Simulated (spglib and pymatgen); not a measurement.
Space group Pm-3m (No. 221); a = 4.276 Å, b = 4.276 Å, c = 4.276 Å, α = 90.00°, β = 90.00°, γ = 90.00°

| atom | site | symmetry | x | y | z |
|---|---|---|---|---|---|
| Ba | 1a | m-3m | 0.0000 | 0.0000 | 0.0000 |
| B | 6f | 4m.m | 0.2057 | 0.5000 | 0.5000 |

All Ba atoms are moved by 0.15 Å along [001], the rest is kept.

**Question.** What space group results, and how do the sites split?

**Answer.** Tetragonal, point group 4mm (order 8, from 48), Pearson symbol tP7. Geometry alone; nothing is said of energy. Sites in one of the equivalent settings:

Space group P4mm (No. 99); a = b = c = 4.2764 Å, α = β = γ = 90.00°

```tsv
atom	site	symmetry	x	y	z
Ba	1a	4mm	0.0000	0.0000	0.0351
B	4f	.m.	0.2057	0.5000	0.5000
B	1b	4mm	0.5000	0.5000	0.2057
B	1b	4mm	0.5000	0.5000	0.7943
```

Coordinates from mp-954 of the Materials Project (computed, not measured). By spglib and pymatgen, symprec 0.01 Å.
